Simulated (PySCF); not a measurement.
Gas-phase reaction: InHCl2 + H2 ⇌ InH + 2 HCl

Computed with PySCF and rigid-rotor harmonic-oscillator thermochemistry at 1 bar. † marks an energy on the PBE0/def2-TZVP geometry and frequencies; other levels use their own. All species are closed-shell singlets. B3LYP is the form with VWN-RPA correlation. In: scalar-relativistic def2 core potential, no spin-orbit coupling. InHCl2, InH: computed as isolated molecules; such fragments, hydroxides, amides, oligomers or adducts are transient or little studied in the gas.

```tsv
level	ΔH°(298 K), kJ
B3LYP/def2-TZVP†	[?]
BLYP/def2-TZVP†	185
HF/def2-TZVP†	[?]
PBE/def2-SVP	[?]
PBE0/def2-QZVP†	214
PBE0/def2-SVP†	215
r2SCAN/def2-TZVP†	240
LDA/def2-TZVP†	[?]
ωB97X-V/def2-TZVP†	237
```

Question: Fill in the missing entries.

Answer: 
- B3LYP/def2-TZVP†, ΔH°(298 K), kJ: 198
- HF/def2-TZVP†, ΔH°(298 K), kJ: 218
- PBE/def2-SVP, ΔH°(298 K), kJ: 211
- LDA/def2-TZVP†, ΔH°(298 K), kJ: 233
